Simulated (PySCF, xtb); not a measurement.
H4Si2, SMILES [SiH2]=[SiH2] (connectivity only; charge and spin as stated), charge +1, multiplicity 2.

Harmonic wavenumbers (cm⁻¹) from GFN2-xTB (xtb) at its own minimum, in rising order: 223, 247, 354, 396, 519, 555, 656, 770, 2276, 2293, 2295, 2308.

**Question.** What does PySCF 2.14.0 with TPSSh-D3(BJ)/def2-TZVP give at its own minimum? (Estimate from the structure and the level; the computed values follow.)

**Answer.** 357, 371, 371, 515, 536, 605, 864, 947, 2298, 2299, 2340, 2347. Paired by order, the mean absolute difference is 80 cm⁻¹ and the zero-point energies are 18.4 and 19.8 kcal/mol.
